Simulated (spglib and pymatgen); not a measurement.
## CsSc(SO₄)₂ structure problem

```cif
data_CsO8S2Sc
_chemical_formula_sum 'Cs1 Sc1 S2 O8'
_space_group_name_H-M_alt 'P321'
_space_group_IT_number 150
_space_group_name_Hall 'P 3 2"'
_cell_length_a 5.24677
_cell_length_b 5.24677
_cell_length_c 8.87164
_cell_angle_alpha 90.000
_cell_angle_beta 90.000
_cell_angle_gamma 120.000
loop_
_atom_site_label
_atom_site_type_symbol
_atom_site_symmetry_multiplicity
_atom_site_Wyckoff_symbol
_atom_site_fract_x
_atom_site_fract_y
_atom_site_fract_z
_atom_site_occupancy
Cs1 Cs 1 b 0.00000 0.00000 0.50000 1
Sc1 Sc 1 a 0.00000 0.00000 0.00000 1
S1 S 2 d 0.33333 0.66667 0.20246 1
O1 O 6 g 0.13768 0.36235 0.14419 1
O2 O 2 d 0.33333 0.66667 0.36684 1
```

Question: List the strongest reflections for Cu Kα radiation (λ = 1.54184 Å).

Answer: Simulated powder pattern, Cu Kα, λ = 1.54184 Å (kinematic, ideal powder, no thermal factors, no anomalous dispersion; the 30 strongest lines at most, above 1 %, up to 2θ = 90°):

```json
[
 {"2θ (°)": "19.54", "d (Å)": "4.544", "I/Imax (%)": "46", "hkl": "(1 0 -1 0)"},
 {"2θ (°)": "20.02", "d (Å)": "4.436", "I/Imax (%)": "6.7", "hkl": "(0002)"},
 {"2θ (°)": "21.98", "d (Å)": "4.044", "I/Imax (%)": "79", "hkl": "(1 0 -1 1)+(0 1 -1 1)"},
 {"2θ (°)": "28.11", "d (Å)": "3.174", "I/Imax (%)": "100", "hkl": "(0 1 -1 2)+(1 0 -1 2)"},
 {"2θ (°)": "30.22", "d (Å)": "2.957", "I/Imax (%)": "13", "hkl": "(0003)"},
 {"2θ (°)": "34.18", "d (Å)": "2.623", "I/Imax (%)": "41", "hkl": "(1 1 -2 0)"},
 {"2θ (°)": "35.69", "d (Å)": "2.516", "I/Imax (%)": "15", "hkl": "(1 1 -2 1)"},
 {"2θ (°)": "36.24", "d (Å)": "2.479", "I/Imax (%)": "7.1", "hkl": "(0 1 -1 3)+(1 0 -1 3)"},
 {"2θ (°)": "39.93", "d (Å)": "2.258", "I/Imax (%)": "14", "hkl": "(1 1 -2 2)"},
 {"2θ (°)": "41.01", "d (Å)": "2.201", "I/Imax (%)": "10", "hkl": "(0 2 -2 1)+(2 0 -2 1)"},
 {"2θ (°)": "44.82", "d (Å)": "2.022", "I/Imax (%)": "31", "hkl": "(0 2 -2 2)+(2 0 -2 2)"},
 {"2θ (°)": "45.51", "d (Å)": "1.993", "I/Imax (%)": "20", "hkl": "(1 0 -1 4)+(0 1 -1 4)"},
 {"2θ (°)": "46.26", "d (Å)": "1.962", "I/Imax (%)": "4.5", "hkl": "(1 1 -2 3)"},
 {"2θ (°)": "53.34", "d (Å)": "1.717", "I/Imax (%)": "9.0", "hkl": "(2 1 -3 0)"},
 {"2θ (°)": "54.15", "d (Å)": "1.694", "I/Imax (%)": "14", "hkl": "(1 1 -2 4)"},
 {"2θ (°)": "54.42", "d (Å)": "1.686", "I/Imax (%)": "8.1", "hkl": "(2 1 -3 1)+(1 2 -3 1)"},
 {"2θ (°)": "55.61", "d (Å)": "1.653", "I/Imax (%)": "5.9", "hkl": "(0 1 -1 5)+(1 0 -1 5)"},
 {"2θ (°)": "57.55", "d (Å)": "1.602", "I/Imax (%)": "23", "hkl": "(1 2 -3 2)+(2 1 -3 2)"},
 {"2θ (°)": "58.12", "d (Å)": "1.587", "I/Imax (%)": "12", "hkl": "(0 2 -2 4)+(2 0 -2 4)"},
 {"2θ (°)": "61.19", "d (Å)": "1.515", "I/Imax (%)": "7.6", "hkl": "(3 0 -3 0)"},
 {"2θ (°)": "62.54", "d (Å)": "1.485", "I/Imax (%)": "4.6", "hkl": "(1 2 -3 3)+(2 1 -3 3)"},
 {"2θ (°)": "66.50", "d (Å)": "1.406", "I/Imax (%)": "5.7", "hkl": "(0 1 -1 6)+(1 0 -1 6)"},
 {"2θ (°)": "69.18", "d (Å)": "1.358", "I/Imax (%)": "8.8", "hkl": "(2 1 -3 4)+(1 2 -3 4)"},
 {"2θ (°)": "71.99", "d (Å)": "1.312", "I/Imax (%)": "7.1", "hkl": "(2 2 -4 0)"},
 {"2θ (°)": "73.52", "d (Å)": "1.288", "I/Imax (%)": "4.5", "hkl": "(1 1 -2 6)"},
 {"2θ (°)": "76.10", "d (Å)": "1.251", "I/Imax (%)": "4.3", "hkl": "(0 3 -3 4)+(3 0 -3 4)"},
 {"2θ (°)": "77.32", "d (Å)": "1.234", "I/Imax (%)": "4.6", "hkl": "(1 2 -3 5)+(2 1 -3 5)"},
 {"2θ (°)": "78.98", "d (Å)": "1.212", "I/Imax (%)": "9.7", "hkl": "(3 1 -4 2)+(1 3 -4 2)"},
 {"2θ (°)": "86.94", "d (Å)": "1.121", "I/Imax (%)": "6.7", "hkl": "(1 2 -3 6)+(2 1 -3 6)"},
 {"2θ (°)": "89.43", "d (Å)": "1.096", "I/Imax (%)": "5.8", "hkl": "(1 3 -4 4)+(3 1 -4 4)"}
]
```

Structure: Materials Project mp-1213159, relaxed with DFT. By spglib and pymatgen, symprec 0.01 Å.
